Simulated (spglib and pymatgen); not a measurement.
```cif
data_P4Zr4
_chemical_formula_sum 'Zr4 P4'
_space_group_name_H-M_alt 'P63/mmc'
_space_group_IT_number 194
_space_group_name_Hall '-P 6c 2c'
_cell_length_a 3.70871
_cell_length_b 3.70871
_cell_length_c 12.56778
_cell_angle_alpha 90.000
_cell_angle_beta 90.000
_cell_angle_gamma 120.000
loop_
_atom_site_label
_atom_site_type_symbol
_atom_site_symmetry_multiplicity
_atom_site_Wyckoff_symbol
_atom_site_fract_x
_atom_site_fract_y
_atom_site_fract_z
_atom_site_occupancy
Zr1 Zr 4 f 0.33333 0.66667 0.11585 1
P1 P 2 d 0.66667 0.33333 0.25000 1
P2 P 2 a 0.00000 0.00000 0.00000 1
```

### Question
Do the factor-group analysis of the Γ-point phonons.

### Answer
Point group 6/mmm, 8 atoms in the primitive cell, 24 modes. Γ = A1g + 2B1g + E1g + 2E2g + 3A2u + 2B2u + 3E1u + 2E2u. Acoustic: A2u + E1u. IR active: 2A2u + 2E1u. Raman active: A1g + E1g + 2E2g. Silent: 2B1g + 2B2u + 2E2u. (Labels as in phonopy's character tables, standard setting.)

The structure is the DFT-relaxed one (GGA, GGA+U or r2SCAN) of Materials Project entry mp-11345. By spglib and pymatgen, symprec 0.01 Å.
